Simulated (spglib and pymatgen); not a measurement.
**RhSe2 in Pa-3**

Space group Pa-3 (No. 205); a = 6.0503 Å, b = 6.0503 Å, c = 6.0503 Å, α = 90.00°, β = 90.00°, γ = 90.00°

```
atom  site  symmetry       x       y       z
----  ----  --------  ------  ------  ------
Rh      4a      .-3.  0.0000  0.0000  0.0000
Se      8c       .3.  0.3773  0.3773  0.3773
```

All Se atoms are moved by 0.15 Å along [010], the rest is kept.

Problem. What space group results, and how do the sites split?

Solution. Orthorhombic, point group mm2 (order 4, from 24), Pearson symbol oP12. (No energy is implied.) Sites in one of the equivalent settings:

Space group Pca2₁ (No. 29); a = 6.050 Å, b = 6.050 Å, c = 6.050 Å, α = 90.00°, β = 90.00°, γ = 90.00°

```csv
atom,site,symmetry,x,y,z
Rh,4a,1,0.0000,0.7500,0.0000
Se,4a,1,0.8773,0.1273,0.1475
Se,4a,1,0.3773,0.3727,0.4021
```

The structure is the DFT-relaxed one (GGA, GGA+U or r2SCAN) of Materials Project entry mp-983. By spglib and pymatgen, symprec 0.01 Å.
